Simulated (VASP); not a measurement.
# Lattice of Li2Pd across functionals and dispersion corrections

How close do the usual functionals, with and without dispersion, come to the cell of Li2Pd? The levels: LDA, PBEsol, r2SCAN, r2SCAN + rVV10, vdW-DF-cx, AM05 and optB88-vdW. The start is a cell from a database of measured crystal structures.

Method: LDA; plane waves and PAW (Li_sv, Pd), in the first sound run; inputs show where later runs differ, in VASP 6.6.1.

### 1. Set-up

Before any relaxation, the start is as follows. The structure is hexagonal, space group P6/mmm (No. 191). The conventional cell has a = 4.222 Å, b = 4.222 Å, c = 2.724 Å, α = 90.00°, β = 90.00°, γ = 120.00°. Li has 5 Li at 2.44 to 2.72 Å and 6 Pd at 2.79 Å nearest. Nearest to Pd lie 2 Pd at 2.72 Å and 12 Li at 2.79 Å. Farther neighbours are not listed.

### 2. Relaxation with LDA

Properties are meant for the cell that this level of theory prefers, so cell and atoms are relaxed first (ISIF = 3) until forces and stress are small; EDIFFG sets the threshold. LDA, the lowest rung, knows the local density alone.

Contents of INCAR:

```
SYSTEM = Li2Pd
PREC = Accurate
ENCUT = 700
EDIFF = 1E-06
NELM = 100
ISMEAR = -1
SIGMA = 0.05
LREAL = .FALSE.
ALGO = Normal
GGA = CA
NBANDS = 14
LASPH = .TRUE.
LORBIT = 11
LWAVE = .FALSE.
LCHARG = .FALSE.
KPAR = 4
IBRION = 2
NSW = 60
ISIF = 3
EDIFFG = -0.01
```

Contents of POSCAR:

```
Li2Pd
1.0
    4.2220000000      0.0000000000      0.0000000000
   -2.1110000000      3.6563592548      0.0000000000
    0.0000000000      0.0000000000      2.7240000000
Li Pd
2 1
Direct
    0.3333333333      0.6666666667      0.5000000000
    0.6666666667      0.3333333333      0.5000000000
    0.0000000000      0.0000000000      0.0000000000
```

Contents of KPOINTS:

```
Automatic mesh
0
Gamma
5 5 7
0 0 0
```

PAW data sets: Li_sv and Pd (PBE family, release 64).

Started as:

```console
mpirun -np 4 vasp_std
```

Log:

```text
[banner, memory and clock lines left out]
running    4 mpi-ranks, on    1 nodes
 distrk:  each k-point on    1 cores,    4 groups
 distr:  one band on    1 cores,    1 groups

 POSCAR found type information on POSCAR LiPd
 POSCAR found :  2 types and       3 ions
|                                                                             |
|               ----> ADVICE to this user running VASP <----                  |
|                                                                             |
|     You enforced a specific xc type in the INCAR file but a different       |
|     [... a line on the potential file left out ...]
|     I HOPE YOU KNOW WHAT YOU ARE DOING!                                     |
|                                                                             |

 LDA part: xc-table for (Slater(with rela. corr.)+CA(PZ))
 , standard interpolation
 POSCAR, INCAR and KPOINTS ok, starting setup
 FFT: planning ... GRIDC
 FFT: planning ... GRID_SOFT
 FFT: planning ... GRID
 WAVECAR not read
 entering main loop
       N       E                     dE             d eps       ncg     rms          rms(c)
DAV:   1     0.831394390709E+02    0.83139E+02   -0.83613E+03   560   0.142E+03
DAV:   2    -0.489773844228E+01   -0.88037E+02   -0.79724E+02   626   0.278E+02
DAV:   3    -0.120422323724E+02   -0.71445E+01   -0.69822E+01  1060   0.534E+01
DAV:   4    -0.121747154117E+02   -0.13248E+00   -0.13164E+00   644   0.975E+00
DAV:   5    -0.121782534629E+02   -0.35381E-02   -0.35370E-02   844   0.123E+00    0.622E+00
DAV:   6    -0.119023529576E+02    0.27590E+00   -0.34170E+00   608   0.171E+01    0.286E+00
DAV:   7    -0.116478176525E+02    0.25454E+00   -0.57335E-01   602   0.755E+00    0.827E-01
DAV:   8    -0.116348881350E+02    0.12930E-01   -0.29383E-02   846   0.110E+00    0.456E-01
DAV:   9    -0.116325978304E+02    0.22903E-02   -0.12698E-02   778   0.972E-01    0.950E-02
DAV:  10    -0.116326163398E+02   -0.18509E-04   -0.38783E-04   802   0.202E-01    0.365E-02
DAV:  11    -0.116326152021E+02    0.11377E-05   -0.65511E-05   688   0.686E-02    0.638E-03
DAV:  12    -0.116326150313E+02    0.17077E-06   -0.20620E-06   668   0.125E-02
   1 F= -.11632615E+02 E0= -.11626227E+02  d E =-.116326E+02
 curvature:   0.00 expect dE= 0.000E+00 dE for cont linesearch  0.000E+00
 trial: gam= 0.00000 g(F)=  0.227E-47 g(S)=  0.775E-01 ort = 0.000E+00 (trialstep = 0.100E+01)
 search vector abs. value=  0.775E-01
 bond charge predicted
       N       E                     dE             d eps       ncg     rms          rms(c)
DAV:   1    -0.123609959887E+02   -0.72838E+00   -0.81313E+00   560   0.287E+01    0.620E+00
DAV:   2    -0.119938608518E+02    0.36714E+00   -0.41435E+00   626   0.207E+01    0.378E+00
DAV:   3    -0.116983348570E+02    0.29553E+00   -0.64591E-01   614   0.817E+00    0.100E+00
DAV:   4    -0.116888168749E+02    0.95180E-02   -0.33434E-02   724   0.121E+00    0.439E-01
DAV:   5    -0.116881406123E+02    0.67626E-03   -0.13070E-02   870   0.863E-01    0.125E-01
DAV:   6    -0.116881681208E+02   -0.27508E-04   -0.53610E-04   704   0.228E-01    0.427E-02
DAV:   7    -0.116882082834E+02   -0.40163E-04   -0.78889E-05   838   0.507E-02    0.853E-03
DAV:   8    -0.116882082657E+02    0.17684E-07   -0.22152E-06   668   0.126E-02
   2 F= -.11688208E+02 E0= -.11682539E+02  d E =-.555932E-01
[...]
3 F= -.11696681E+02 E0= -.11692400E+02  d E =-.640655E-01
[...]
4 F= -.11696755E+02 E0= -.11692662E+02  d E =-.641403E-01
[...]
5 F= -.11700966E+02 E0= -.11698239E+02  d E =-.421018E-02
[...]
6 F= -.11701933E+02 E0= -.11699763E+02  d E =-.517753E-02
[...]
7 F= -.11702654E+02 E0= -.11700415E+02  d E =-.721237E-03
 trial-energy change:   -0.000721  1 .order   -0.000740   -0.001577    0.000098
 step:   1.1754(harm=  1.1803)  dis= 0.00000  next Energy=   -11.702657 (dE=-0.724E-03)
 bond charge predicted
       N       E                     dE             d eps       ncg     rms          rms(c)
DAV:   1    -0.117027378346E+02   -0.83947E-04   -0.85905E-04   566   0.295E-01    0.624E-02
DAV:   2    -0.117026791966E+02    0.58638E-04   -0.49317E-04   602   0.214E-01    0.336E-02
DAV:   3    -0.117026574350E+02    0.21762E-04   -0.58727E-05   602   0.758E-02    0.922E-03
DAV:   4    -0.117026565755E+02    0.85949E-06   -0.27908E-06   746   0.105E-02
   8 F= -.11702657E+02 E0= -.11700423E+02  d E =-.723699E-03
 curvature:  -0.60 expect dE=-0.862E-05 dE for cont linesearch -0.386E-06
 trial: gam= 0.04654 g(F)=  0.110E-46 g(S)=  0.143E-04 ort =-0.288E-04 (trialstep = 0.124E+01)
 search vector abs. value=  0.144E-04
 reached required accuracy - stopping structural energy minimisation
```

The job ended after 11 s (4 MPI ranks of Intel Xeon 6975P-C (Granite Rapids), shared host; peak memory 0.69 GiB; 37 s of CPU time).

The logs omit lines about the potential files and the build; timing stands in the text.

OUTCAR, selected parts (step 2):

```text
ion  position               nearest neighbor table
   1  0.333  0.667  0.500-   2 2.44   2 2.44   2 2.44   3 2.79   3 2.79   3 2.79   3 2.79   3 2.79
                             3 2.79
   2  0.667  0.333  0.500-   1 2.44   1 2.44   1 2.44   3 2.79   3 2.79   3 2.79   3 2.79   3 2.79
                             3 2.79
   3  0.000  0.000  0.000-   1 2.79   2 2.79   1 2.79   2 2.79   2 2.79   2 2.79   1 2.79   1 2.79
                             2 2.79   2 2.79   1 2.79   1 2.79

  LATTYP: Found a hexagonal cell.
 ALAT       =     4.2220000000
 C/A-ratio  =     0.6451918522

 Subroutine GETGRP returns: Found 24 space group operations
 (whereof 24 operations were pure point group operations)

The static configuration has the point symmetry D_6h.

 Found     20 irreducible k-points:

   k-points           NKPTS =     20   k-points in BZ     NKDIM =     20   number of bands    NBANDS=     14

   dimension x,y,z NGX =    36 NGY =   36 NGZ =   24
   dimension x,y,z NGXF=    72 NGYF=   72 NGZF=   48

   ENCUT  =  700.0 eV  51.45 Ry    7.17 a.u.   9.11  9.11  5.88*2*pi/ulx,y,z

   NELECT =      16.0000    total number of electrons

 k-points in reciprocal lattice and weights: Automatic mesh
   0.00000000  0.00000000  0.00000000       0.006
   0.20000000  0.00000000  0.00000000       0.034
   0.40000000  0.00000000  0.00000000       0.034
   0.20000000  0.20000000  0.00000000       0.034
   0.40000000  0.20000000  0.00000000       0.034
   0.00000000  0.00000000  0.14285714       0.011
   0.20000000  0.00000000  0.14285714       0.069
   0.40000000  0.00000000  0.14285714       0.069
   0.20000000  0.20000000  0.14285714       0.069
[...]
0.20000000  0.20000000  0.42857143       0.069
   0.40000000  0.20000000  0.42857143       0.069

 average (electrostatic) potential at core
       1 -58.9248       2 -58.9248       3 -75.1755

 E-fermi :   5.0073

 k-point     1 :       0.0000    0.0000    0.0000
  band No.  band energies     occupation
    ...
      4       0.5734      2.00000
      5       1.5952      2.00000
      6       1.5952      2.00000
      7       3.8479      2.00000
      8       3.8479      2.00000
      9       8.7234      0.00000
     10       8.7234      0.00000
     11      10.3434      0.00000
     12      10.3434      0.00000
     13      14.1236      0.00000
    ...

 k-point     2 :       0.2000    0.0000    0.0000
  band No.  band energies     occupation
    ...
      4       0.7333      2.00000
      5       1.6231      2.00000
      6       1.8204      2.00000
      7       3.8232      2.00000
      8       3.8430      2.00000
      9       6.4632      0.00000
     10       7.0873      0.00000
     11      11.6015      0.00000
     12      12.5228      0.00000
     13      14.9009      0.00000
    ...

 k-point     3 :       0.4000    0.0000    0.0000
  band No.  band energies     occupation
    ...
      5       2.1339      2.00000
      6       2.3120      2.00000
      7       3.7839      2.00000
      8       3.8352      2.00000
      9       3.9122      2.00000
     10       5.5946      0.00002
     11      12.0026      0.00000
     12      15.7991      0.00000
     13      16.7611      0.00000
     14      19.7137      0.00000

  Total        0.0087838      0.0087838     -0.0271104      0.0000000      0.0000000      0.0000000
  in kB        0.3582570      0.3582570     -1.1057267      0.0000000      0.0000000      0.0000000
  external PRESSURE =      -0.1297376 kB  Pullay stress =       0.0000000 kB

  energy-cutoff  :      700.00
  volume of cell :       39.28
      direct lattice vectors                 reciprocal lattice vectors
     4.199245682 -0.000000000 -0.000000000     0.238138008  0.137489043 -0.000000000
    -2.099622841  3.636653437  0.000000000     0.000000000  0.274978086 -0.000000000
     0.000000000  0.000000000  2.572323234     0.000000000 -0.000000000  0.388753632

 POSITION                                       TOTAL-FORCE (eV/Angst)
 -----------------------------------------------------------------------------------
     -0.00000      2.42444      1.28616        -0.000000     -0.000000     -0.000000
      2.09962      1.21222      1.28616         0.000000      0.000000      0.000000
      0.00000      0.00000     -0.00000        -0.000000     -0.000000      0.000000
 -----------------------------------------------------------------------------------
    total drift:                                0.000000      0.000000     -0.000000

  FREE ENERGIE OF THE ION-ELECTRON SYSTEM (eV)
  ---------------------------------------------------
  free  energy   TOTEN  =       -11.7026565755 eV

  energy  without entropy=      -11.6981898460  energy(sigma->0) =      -11.70042321

 reached required accuracy - stopping structural energy minimisation

 total charge
# of ion       s       p       d       tot
------------------------------------------
    1        2.044   0.091   0.000   2.135
    2        2.044   0.091   0.000   2.135
    3        0.579   0.318   8.601   9.498
--------------------------------------------------
tot          4.666   0.501   8.601  13.768

[... 3 further parts left out ...]
```

The k-mesh is coarse for a metal. The PAW data sets were made with PBE, though LDA sets exist; this is a small mismatch. The run keeps the 24 symmetry operations of its start, so it cannot find a distortion of lower symmetry.

Step by step:

```
step  energy less that of the first step (eV)  largest force (eV/Å)  pressure (GPa)  volume (Å³)
   1                                   0.0000                0.0000           -4.27        42.05
   2                                  -0.0556                0.0000           -1.32        39.81
   3                                  -0.0641                0.0000            0.44        38.77
   4                                  -0.0641                0.0000            0.68        38.66
   5                                  -0.0684                0.0000            0.66        38.82
   6                                  -0.0693                0.0000            0.65        38.92
   7                                  -0.0700                0.0000           -0.04        39.31
   8                                  -0.0700                0.0000           -0.01        39.28
```

```
conventional cell, symmetrised  before  after  change
                         a (Å)   4.222  4.199  -0.5 %
                         b (Å)   4.222  4.199  -0.5 %
                         c (Å)   2.724  2.572  -5.6 %
              volume (Å³/atom)   14.02  13.09  -6.6 %
```

The relaxed structure:

```xyz
3
Lattice="4.1992 0.0000 0.0000 -2.0996 3.6367 0.0000 0.0000 0.0000 2.5723" Properties=species:S:1:pos:R:3 pbc="T T T"
Li    0.0000    2.4244    1.2862
Li    2.0996    1.2122    1.2862
Pd    0.0000    0.0000    0.0000
```

Numbers from this step:

```
electrons                       : 16
bands                           : 14
irreducible k-points            : 20
symmetry operations             : 24
free energy (TOTEN)             : -11.70 eV
energy at zero smearing         : -11.70 eV
Fermi energy                    : 5.007 eV
pressure                        : -0.01297 GPa
metallic                        : yes
SCF cycles over all ionic steps : 57
```

It ends with forces that vanish by symmetry and a pressure of -0.01 GPa. The volume lies -6.6 % from that of the database's start, which holds the thermal and zero-point expansion of its experiment. LDA is known to overbind. The conventional cell has a = 4.199 and c = 2.572 Å.

(Continued in part 2 of 3.)

[Lines on the potential files, build, host, timing and source positions are cut from VASP's logs without a mark.]

[Logs are printed without paths, hosts, clocks, repeated set-up lines and the standing remarks that a program may print on its own settings, such as how far it seeks lower states.]

[Hosts, paths, dates, database ids (printed as entryN), source tags and the programs' standing remarks are cut or masked in the printed files.]

[A measured line is paired with the nearest computed mode of its activity, which favours agreement.]

[In band tables of VASP the shares of atoms and orbitals are scaled to a sum of 1 inside the atoms' spheres.]
